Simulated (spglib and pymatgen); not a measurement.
Simulated powder pattern, Cu Kα1, λ = 1.54056 Å (kinematic, ideal powder, no thermal factors, no anomalous dispersion; the 14 strongest lines at most, above 1 %, up to 2θ = 90°):

```
2θ (°)  I/Imax (%)
------  ----------
28.62           13
37.04          100
37.77          6.0
40.25          6.0
46.10           11
47.03           16
48.07           12
50.13          5.4
50.70           19
64.43          6.6
69.52          6.0
71.64           12
80.71          9.8
86.28          9.0
```

**Question.** To which candidate does the pattern belong?
(A) Y2P7Rh12, P-3 (No. 147), a = b = 9.5197 Å, c = 3.8614 Å, α = β = 90.00°, γ = 120.00°
(B) Y(PO3)3, Cc (No. 9), a = 14.1943 Å, b = 6.7330 Å, c = 10.0412 Å, α = γ = 90.00°, β = 127.52°
(C) Y2(B2Rh3)3, P6/mmm (No. 191), a = b = 5.5738 Å, c = 8.5200 Å, α = β = 90.00°, γ = 120.00°
(D) Nd2P7Rh12, P-3 (No. 147), a = b = 9.5610 Å, c = 3.8988 Å, α = β = 90.00°, γ = 120.00°

**Answer.** A, Y2P7Rh12, P-3 (No. 147), a = b = 9.5197 Å, c = 3.8614 Å, α = β = 90.00°, γ = 120.00°

Other candidates: Nd2P7Rh12, DFT-relaxed, Materials Project mp-1220487; Y(PO3)3, DFT-relaxed, Materials Project mp-1020797; Y2(B2Rh3)3, DFT-relaxed, Materials Project mp-1216181.

Structure: Materials Project mp-1216134, relaxed with DFT. (spglib and pymatgen; tolerance 0.01 Å.)
